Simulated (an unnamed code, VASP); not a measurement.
# C (Diamond) in two plane-wave programs

One calculation is typed for both programs; each brings its own data sets and cutoff. How far apart do they land?

Program: the unnamed code. Level of theory: plane waves, with VASP 6.6.1 beside it; zone-centre phonons at PBEsol with D3(BJ) and relaxation of cell and atoms at HSE06. Results are calculated unless marked as measured.

### Step 1. Starting point

Symmetry: Fd-3m, No. 227, cubic system. The conventional cell has a = 3.547 Å, b = 3.547 Å, c = 3.547 Å, α = 90.00°, β = 90.00°, γ = 90.00°. C has 4 C at 1.54 Å nearest.

### Step 2. VASP: zone-centre phonons, PBEsol with D3(BJ)

Second derivatives magnify differences that forces hide, and they need a tight electronic threshold.

Lines of VASP's logs that name or quote its potential files are left out.

Input file INCAR:

```
SYSTEM = C
PREC = Accurate
ENCUT = 520
EDIFF = 1E-08
NELM = 100
ISMEAR = 0
SIGMA = 0.03
LREAL = .FALSE.
ALGO = Normal
GGA = PS
IVDW = 12
NBANDS = 10
LORBIT = 11
LWAVE = .FALSE.
LCHARG = .FALSE.
KPAR = 4
IBRION = 6
NFREE = 2
POTIM = 0.015
NSW = 1
ISIF = 2
```

Input file POSCAR:

```
C
1.0
    0.0000000000      1.7733616075      1.7733616075
    1.7733616075      0.0000000000      1.7733616075
    1.7733616075      1.7733616075      0.0000000000
C
2
Direct
    0.7500000000      0.7500000000      0.7500000000
    0.5000000000      0.5000000000      0.5000000000
```

Input file KPOINTS:

```
Automatic mesh
0
Gamma
14 14 14
0 0 0
```

Potentials, in the order of the species: C (PBE family, release 64).

The run is started by

```
mpirun -np 4 vasp_std
```

Numbers of over 12 decimals in the logs are rounded to 6 here.

What it wrote:

```text
[banner, memory and clock lines left out]
running    4 mpi-ranks, on    1 nodes
 distrk:  each k-point on    1 cores,    4 groups
 distr:  one band on    1 cores,    1 groups

 POSCAR found type information on POSCAR C
 POSCAR found :  1 types and       2 ions
|                                                                             |
|               ----> ADVICE to this user running VASP <----                  |
|                                                                             |
|     You enforced a specific xc type in the INCAR file but a different       |
|     [... a line on the potential file left out ...]
|     I HOPE YOU KNOW WHAT YOU ARE DOING!                                     |
|                                                                             |

 LDA part: xc-table for (Slater+PW92), standard interpolation
 POSCAR, INCAR and KPOINTS ok, starting setup
 FFT: planning ... GRIDC
 FFT: planning ... GRID_SOFT
 FFT: planning ... GRID
 WAVECAR not read
 entering main loop
       N       E                     dE             d eps       ncg     rms          rms(c)
DAV:   1    -0.951223473086E+00   -0.95122E+00   -0.48229E+03  2214   0.765E+02
DAV:   2    -0.196355663675E+02   -0.18684E+02   -0.18111E+02  2796   0.128E+02
DAV:   3    -0.199446274626E+02   -0.30906E+00   -0.30860E+00  2442   0.132E+01
DAV:   4    -0.199452319814E+02   -0.60452E-03   -0.60449E-03  2248   0.652E-01
DAV:   5    -0.199452328421E+02   -0.86062E-06   -0.85995E-06  2392   0.229E-02    0.572E+00
DAV:   6    -0.194280090060E+02    0.51722E+00   -0.28490E-01  2168   0.394E+00    0.337E+00
DAV:   7    -0.192480461612E+02    0.17996E+00   -0.33721E-01  2258   0.433E+00    0.716E-01
DAV:   8    -0.192485670709E+02   -0.52091E-03   -0.69118E-03  2206   0.710E-01    0.287E-02
DAV:   9    -0.192485823111E+02   -0.15240E-04   -0.15273E-05  2546   0.375E-02    0.207E-02
DAV:  10    -0.192485899471E+02   -0.76359E-05   -0.32800E-06  2212   0.174E-02    0.421E-03
DAV:  11    -0.192485898094E+02    0.13765E-06   -0.68103E-08  2628   0.247E-03    0.461E-04
DAV:  12    -0.192485897950E+02    0.14421E-07   -0.24749E-09  1396   0.545E-04    0.850E-05
DAV:  13    -0.192485897959E+02   -0.89267E-09   -0.21072E-10  1120   0.129E-04
   1 F= -.19512274E+02 E0= -.19512274E+02  d E =-.310573E-16
 Found     1 degrees of freedom:
 Finite differences POTIM= 0.01500 DOF=   1
 bond charge predicted
       N       E                     dE             d eps       ncg     rms          rms(c)
DAV:   1    -0.192443488086E+02    0.42410E-02   -0.51393E-01  8560   0.575E+00    0.127E-01
DAV:   2    -0.192443867620E+02   -0.37953E-04   -0.27327E-03  9858   0.503E-01    0.747E-02
DAV:   3    -0.192442715146E+02    0.11525E-03   -0.26477E-04  9582   0.127E-01    0.827E-03
DAV:   4    -0.192442707459E+02    0.76868E-06   -0.11451E-05  9648   0.319E-02    0.503E-03
DAV:   5    -0.192442698572E+02    0.88871E-06   -0.21724E-06  9240   0.106E-02    0.370E-04
DAV:   6    -0.192442698641E+02   -0.69199E-08   -0.99429E-08  9542   0.278E-03
   2 F= -.19507954E+02 E0= -.19507954E+02  d E =-.980580E-41
 Finite differences progress:
  Degree of freedom:   1/  1
  Displacement:        1/  2
  Total:               1/  2
 bond charge predicted
       N       E                     dE             d eps       ncg     rms          rms(c)
DAV:   1    -0.192450661524E+02   -0.79630E-03   -0.12325E+00  8626   0.834E+00    0.253E-01
DAV:   2    -0.192447313386E+02    0.33481E-03   -0.64034E-03  9540   0.734E-01    0.148E-01
DAV:   3    -0.192442767347E+02    0.45460E-03   -0.10770E-03  9522   0.255E-01    0.163E-02
DAV:   4    -0.192442728680E+02    0.38667E-05   -0.45125E-05  9608   0.625E-02    0.967E-03
DAV:   5    -0.192442698252E+02    0.30428E-05   -0.76641E-06  9304   0.199E-02    0.852E-04
DAV:   6    -0.192442698541E+02   -0.28883E-07   -0.34958E-07  9654   0.523E-03    0.412E-04
DAV:   7    -0.192442698517E+02    0.24549E-08   -0.66761E-09  5766   0.622E-04
   3 F= -.19507954E+02 E0= -.19507954E+02  d E =-.992862E-41
 Finite differences progress:
  Degree of freedom:   1/  1
  Displacement:        2/  2
  Total:               2/  2
```

From OUTCAR (step 2):

```text
ion  position               nearest neighbor table
   1  0.750  0.750  0.750-   2 1.54   2 1.54   2 1.54   2 1.54
   2  0.500  0.500  0.500-   1 1.54   1 1.54   1 1.54   1 1.54

  LATTYP: Found a face centered cubic cell.
 ALAT       =     3.5467232150

 Subroutine GETGRP returns: Found 48 space group operations
 (whereof 24 operations were pure point group operations)

The static configuration has the point symmetry T_d .
 The point group associated with its full space group is O_h .

 Found    104 irreducible k-points:

   k-points           NKPTS =    104   k-points in BZ     NKDIM =    104   number of bands    NBANDS=     10

   dimension x,y,z NGX =    20 NGY =   20 NGZ =   20
   dimension x,y,z NGXF=    40 NGYF=   40 NGZF=   40

   ENCUT  =  520.0 eV  38.22 Ry    6.18 a.u.   4.66  4.66  4.66*2*pi/ulx,y,z

   NELECT =       8.0000    total number of electrons

 k-points in reciprocal lattice and weights: Automatic mesh
   0.00000000  0.00000000  0.00000000       0.000
   0.07142857  0.00000000  0.00000000       0.003
   0.14285714  0.00000000  0.00000000       0.003
   0.21428571  0.00000000  0.00000000       0.003
   0.28571429  0.00000000  0.00000000       0.003
   0.35714286  0.00000000  0.00000000       0.003
   0.42857143  0.00000000  0.00000000       0.003
   0.50000000  0.00000000  0.00000000       0.001
   0.07142857  0.07142857  0.00000000       0.002
[...]
-0.28571429  0.42857143  0.21428571       0.009
  -0.28571429  0.50000000  0.21428571       0.004

 Edisp (eV)   -0.26368

 average (electrostatic) potential at core
       1 -45.2385       2 -45.2385

 E-fermi :  10.4604

 k-point     1 :       0.0000    0.0000    0.0000
  band No.  band energies     occupation
      1     -11.7956      2.00000
      2       9.7221      2.00000
      3       9.9583      2.00000
      4      10.1881      2.00000
      5      15.3366      0.00000
      6      15.5366      0.00000
      7      15.7475      0.00000
      8      23.7096      0.00000
      9      29.1296      0.00000
    ...

 k-point     2 :       0.0714    0.0000    0.0000
  band No.  band energies     occupation
      1     -11.6522      2.00000
      2       8.8663      2.00000
      3       9.6419      2.00000
      4       9.9197      2.00000
      5      15.6786      0.00000
      6      15.9068      0.00000
      7      16.2562      0.00000
      8      23.8182      0.00000
      9      29.3707      0.00000
    ...

 k-point     3 :       0.1429    0.0000    0.0000
  band No.  band energies     occupation
      1     -11.2235      2.00000
      2       6.8358      2.00000
      3       9.0472      2.00000
      4       9.3098      2.00000
      5      16.4611      0.00000
      6      16.7035      0.00000
      7      17.2091      0.00000
      8      24.1316      0.00000
      9      29.9275      0.00000
    ...

 Edisp (eV)   -0.26368

  Total       0.00339     0.00801     0.00801     0.00000     0.06836     0.00000
  in kB       0.48658     1.15001     1.15001     0.00000     9.81929     0.00000
  external pressure =        0.93 kB  Pullay stress =        0.00 kB

  energy-cutoff  :      520.00
  volume of cell :       11.15
      direct lattice vectors                 reciprocal lattice vectors
     0.000000000  1.773361608  1.773361608    -0.281950392  0.281950392  0.281950392
     1.773361608  0.000000000  1.773361608     0.281950392 -0.281950392  0.281950392
     1.773361608  1.773361608  0.000000000     0.281950392  0.281950392 -0.281950392

 POSITION                                       TOTAL-FORCE (eV/Angst)
 -----------------------------------------------------------------------------------
      2.64504      2.66004      2.66004         0.575845     -0.000000     -0.000000
      1.77336      1.77336      1.77336        -0.575845      0.000000      0.000000
 -----------------------------------------------------------------------------------
    total drift:                                0.000007     -0.000001     -0.000001

  FREE ENERGIE OF THE ION-ELECTRON SYSTEM (eV)
  ---------------------------------------------------
  free  energy   TOTEN  =       -19.5079542719 eV

  energy  without entropy=      -19.5079542719  energy(sigma->0) =      -19.50795427

 Eigenvectors and eigenvalues of the dynamical matrix
 ----------------------------------------------------

   1 f  =   39.526912 THz   248.354915 2PiTHz 1318.475878 cm-1   163.470101 meV
             X         Y         Z           dx          dy          dz
      2.660042  2.660042  2.660042     0.000000   -0.707107    0.000000
      1.773362  1.773362  1.773362     0.000000    0.707107    0.000000

   2 f  =   39.526912 THz   248.354915 2PiTHz 1318.475878 cm-1   163.470101 meV
             X         Y         Z           dx          dy          dz
      2.660042  2.660042  2.660042    -0.707107    0.000000    0.000000
      1.773362  1.773362  1.773362     0.707107    0.000000    0.000000

   3 f  =   39.526912 THz   248.354915 2PiTHz 1318.475878 cm-1   163.470101 meV
             X         Y         Z           dx          dy          dz
      2.660042  2.660042  2.660042     0.000000    0.000000   -0.707107
      1.773362  1.773362  1.773362     0.000000    0.000000    0.707107

   4 f  =    0.000000 THz     0.000000 2PiTHz    0.000000 cm-1     0.000000 meV
             X         Y         Z           dx          dy          dz
      2.660042  2.660042  2.660042     0.707107    0.000000    0.000000
      1.773362  1.773362  1.773362     0.707107    0.000000    0.000000

   5 f  =    0.000000 THz     0.000000 2PiTHz    0.000000 cm-1     0.000000 meV
             X         Y         Z           dx          dy          dz
      2.660042  2.660042  2.660042     0.000000    0.707107    0.000000
      1.773362  1.773362  1.773362     0.000000    0.707107    0.000000

   6 f  =    0.000000 THz     0.000000 2PiTHz    0.000000 cm-1     0.000000 meV
             X         Y         Z           dx          dy          dz
      2.660042  2.660042  2.660042     0.000000    0.000000    0.707107
      1.773362  1.773362  1.773362     0.000000    0.000000    0.707107

 ELASTIC MODULI CONTR FROM IONIC RELAXATION (kBar)
 Direction    XX          YY          ZZ          XY          YZ          ZX
 --------------------------------------------------------------------------------
 XX          -0.0000      0.0000      0.0000     -0.0000      0.0000     -0.0000
 YY           0.0000     -0.0000     -0.0000     -0.0000     -0.0000     -0.0000
 ZZ           0.0000     -0.0000     -0.0000      0.0000     -0.0000     -0.0000
 XY          -0.0000     -0.0000      0.0000    -77.8357      0.0000     -0.0000
 YZ           0.0000     -0.0000     -0.0000      0.0000    -77.8357      0.0000
 ZX          -0.0000     -0.0000     -0.0000     -0.0000      0.0000    -77.8357
 --------------------------------------------------------------------------------

 total charge
# of ion       s       p       d       tot
------------------------------------------
    1        0.827   1.760   0.000   2.587
    2        0.827   1.760   0.000   2.587
--------------------------------------------------
tot          1.654   3.520   0.000   5.174

[... 3 further parts left out ...]
```

CONTCAR:

```
C
   1.00000000000000
     0.0000000000000000    1.7733616075000000    1.7733616075000000
     1.7733616075000000    0.0000000000000000    1.7733616075000000
     1.7733616075000000    1.7733616075000000    0.0000000000000000
  C
     2
Direct
     0.7542292558766810    0.7457707441233188    0.7457707441233189
     0.5000000000000000    0.5000000000000000    0.5000000000000000
```

### Step 3. The unnamed code: zone-centre phonons, PBEsol with D3(BJ)

The unnamed code runs on its default PAW (the set named soft_2) files.

The same cell, functional, mesh and smearing now go to the unnamed code, which takes its cutoff from its data sets.

Input file input.yaml:

```yaml
crystal:
  lattice:
    - [0.0, 1.7733616075, 1.7733616075]
    - [1.7733616075, 0.0, 1.7733616075]
    - [1.7733616075, 1.7733616075, 0.0]
  atoms:
    - { symbol: C, position: [0.75, 0.75, 0.75] }
    - { symbol: C, position: [0.5, 0.5, 0.5] }
hamiltonian:
  xc: pbesol
  pseudopotentials: { kind: paw }
  dispersion: d3bj
kpoints:
  mp_grid: { grid: [14, 14, 14] }
scf:
  occupations: { method: gaussian, width: 0.03 }
phonons:
  method: dfpt
  qpoints: [[0, 0, 0]]
```

The run is started by

```
dft run input.yaml --threads 4 --pin off --max-ram 9216MiB --backend cpu --events-out ev --progress --plain --runs-dir out
```

What it wrote:

```text
zone centre: on kpoints.mp_grid the ground state, and the responses unless they are solved on pairs of k-points, stand on 244 of the mesh's 2744 k-points, reduced under 8 symmetry operations, with k and −k counted as one. Each operation leaves every solved displacement unchanged or reverses it
Engine: dft, aarch64-unknown-linux-gnu
Pseudopotentials: kind: paw
Pseudopotential: C, paw, valence charge 4, recommended cutoff 420 eV (normal), C.paw
Functional definition: PBEsol
  exchange = pbesol_x
  correlation = pbesol_c
Crystal: 2 atoms, lattice volume = 11.154 Å³
Basis set: ecut = 420 eV, 229 PW (Γ), exchange–correlation on 40×40×40 points (8 copies of the dense FFT grid, shifted against one another)
Bands: 8, of which v1, the nominal top of the filled ones, is band 4 counted from 1 (3 counted from 0)
Symmetry: 48 space group operations
k-points: 244 of 2744 (irreducible under 8 space group operations, time reversal used)
Non-local potential: C, projectors of the file, l = 0: 2, l = 1: 2, l = 2: 1
PAW form: soft (Blöchl's): semilocal exchange-correlation on the pseudo side does not see the compensation charge
PAW frozen core: C, regenerated for the run's functional, and the local potential with it (the file was generated under x = pbe(κ = 0.804, μ = 0.219515), c = pbe(β = 0.066725))
PAW one-centre angular grid: C, 110 points (default); XC on 64 Gauss nodes
Initial density: superposition of atomic densities (neutral atoms: chi_scale 0, normalization atom), corrected by the library's trained network
Initial wavefunctions: pseudopotential atomic-orbital guess
Functional: x = pbesol(κ = 0.804, μ = 0.123457), c = pbesol(β = 0.046)
SCF iter   1: F=—  HF=-493.600035 eV  |F-HF|=—  |Δ(HF+E_count)|=         —  Δρ=5.94e-3  dr2=3.15e-3  ethr=1.77e-3  ⟨swp⟩=4.8  Hψ=12654  notcnv=0
preconditioner: auto → none  [insulator: Δε(μ)=4.022 eV  Ē_g=19.828 eV  σ=0.030 eV  W_gap=1.00  n_scr=0 (ndim 8)  ℏωp=31.4 eV  f_vac=0.000  D(μ)=0.00/eV (n_scr^D=0)  ε∞_Penn≈3.5]
SCF iter   2: F=—  HF=-493.599236 eV  |F-HF|=—  |Δ(HF+E_count)|=   7.99e-4  Δρ=2.38e-3  dr2=5.03e-4  ethr=3.94e-5  ⟨swp⟩=1.3  Hψ=4041  notcnv=0
SCF iter   3: F=—  HF=-493.599134 eV  |F-HF|=—  |Δ(HF+E_count)|=   1.03e-4  Δρ=2.14e-4  dr2=2.33e-6  ethr=6.29e-6  ⟨swp⟩=2.0  Hψ=2928  notcnv=0
SCF iter   4: F=—  HF=-493.599135 eV  |F-HF|=—  |Δ(HF+E_count)|=   1.17e-6  Δρ=3.22e-5  dr2=6.97e-8  ethr=2.91e-8  ⟨swp⟩=2.0  Hψ=2928  notcnv=0
SCF iter   5: F=—  HF=-493.599136 eV  |F-HF|=—  |Δ(HF+E_count)|=   4.64e-7  Δρ=3.88e-6  dr2=5.40e-10  ethr=8.71e-10  ⟨swp⟩=2.0  Hψ=2933  notcnv=0
SCF iter   6: F=-493.599136 eV  HF=-493.599136 eV  |F-HF|=5.68e-14  |Δ(HF+E_count)|=  3.21e-11  Δρ=3.92e-8  dr2=3.51e-14  ethr=1.00e-12  ⟨swp⟩=3.9  Hψ=8157  notcnv=0
SCF 1 converged in 6 iterations: F = -493.599136 eV  dr2 = 3.51e-14
  greatest PAW one-centre occupation: 0.644 electrons in one spin orbital (limit 2), on the C atom at site 1 (counted from 0), in its partial waves of l = 0
DFPT response loops at Γ: preconditioner auto → none (the input reference at scf.mixing.eps_inf says where Resta's filter doesn't serve); β = 0.50; Broyden in place of MSR1
SCF converged after 6 iterations
Free energy (F): -493.599136 eV
Harris-Foulkes:  -493.599136 eV  (|F-HF|=5.68e-14)
Internal energy: -493.599136 eV  (E = F + TS)
E sigma→0 (E₀):  -493.599136 eV
Fermi energy:    15.620768 eV
--- Per-component energies (eV) ---
  E_band       = 35.894748
  E_kinetic    = 185.095257
  E_local      = -120.419759  (includes V_loc(G=0)·N_el)
  E_nonlocal   = 53.587829
  E_hartree    = 26.077054
  E_xc         = -97.029230
  E_vxc        = -120.837869  (∫ρ·V_xc dr)
  E_paw        = -190.763589  (= ΣΔE_a)
  E_vpaw       = -13.684834  (= ΣTr[D̂ρ^β])
  E_aug_tail   = 0.000017  (compensation charges beyond the density's cutoff)
  E_ewald      = -349.925167
  E_disp       = -0.263747  (pairwise vdW)
  E_core_change = 0.042201  (= ΣΔE_core)
  E_smearing   = -0.000000  (= −TS)
  E_closure    = -0.000000  (closes the sum)
  Σ components = -493.599136   (vs F -493.599136, Δ=0.00e0)
--- Band table (eV; the first three rows and the last of 244) ---
  k-point 0: bands = ["-8.1535", "13.5958", "13.5958", "13.5958", "19.1828", "19.1828", "19.1828", "27.2934"]
  k-point 1: bands = ["-8.0102", "12.6425", "13.3472", "13.3472", "19.5107", "19.5107", "19.7589", "27.3993"]
  k-point 2: bands = ["-7.5815", "10.5624", "12.7653", "12.7653", "20.2712", "20.2712", "20.7545", "27.7049"]
  k-point 243: bands = ["1.4867", "1.4867", "5.1437", "5.1437", "23.4013", "23.4013", "26.7979", "26.7979"]
--- Phonons (Γ-DFPT): 1 representative perturbation + reference, on 244 of 2744 k-points (Σ response iterations 3) ---
  k mesh reduced under 8 symmetry operations, with k and −k counted as one. Each operation leaves every solved displacement unchanged or reverses it
  ASR residual: 4.418e-6 → 0.000e0 eV/Å²; symmetrization residual: 6.395e-14 eV/Å²
  pairwise dispersion correction: d3bj (s6 = 1.0, s8 = 2.9491, a1 = 0.4466, a2_bohr = 6.1742), with the weights of each atom's references fixed at the reference crystal's, and the forces and stress that the weights' published response gives there kept as a pressure on the atom's counted neighbours (hamiltonian.dispersion)
  ASR residual per site (eV/Å²): 4.42e-6 4.42e-6
  Γ frequencies (cm⁻¹): 0.00 0.00 0.00 1314.08 1314.08 1314.08
  non-analytic LO–TO correction: not included (Born effective charges unavailable; polar crystals: no LO–TO splitting at Γ)
--- Phonons (arbitrary-q DFPT): 1 explicit q-point ---
  q = [0, 0, 0] (of the zone-centre solve; hermiticity 1.86e-15, symmetrization 1.49e-15): -0.00 -0.00 -0.00 1314.08 1314.08 1314.08
  sum rule: each row above includes the acoustic sum rule's correction from the zone centre's row sums; it moved no ω² by more than (0.32 cm⁻¹)²
```

Elapsed: 1.2 s, on 4 threads of Arm Neoverse V2, shared host; peak memory 0.33 GiB; 3.6 s of CPU time.

### Step 4. Comparison

Known differences besides the PAW data sets themselves: the cutoff is 420 eV in the unnamed code and 520 eV in VASP; the unnamed code makes its cores anew for this functional, VASP keeps those of its PBE data sets; VASP leaves aspherical gradient terms in its spheres out (LASPH is not set), the unnamed code keeps them; the unnamed code takes the dispersion share of the force constants at frozen C6 weights, VASP differentiates the full forces; VASP uses finite displacements, the unnamed code perturbation theory. Total energies have different zeros and are not compared.

The two programs side by side:

```tsv
quantity	unnamed code	VASP	difference
mode 4 to 6 (cm⁻¹)	1314.1	1318.5	-0.33 %
```

[end of part 1 of 2]

[Lines on the potential files, build, host, timing and source positions are cut from VASP's logs without a mark.]

[Logs are printed without paths, hosts, clocks, repeated set-up lines and the standing remarks that a program may print on its own settings, such as how far it seeks lower states.]

[Hosts, paths, dates, database ids (printed as entryN), source tags and the programs' standing remarks are cut or masked in the printed files.]
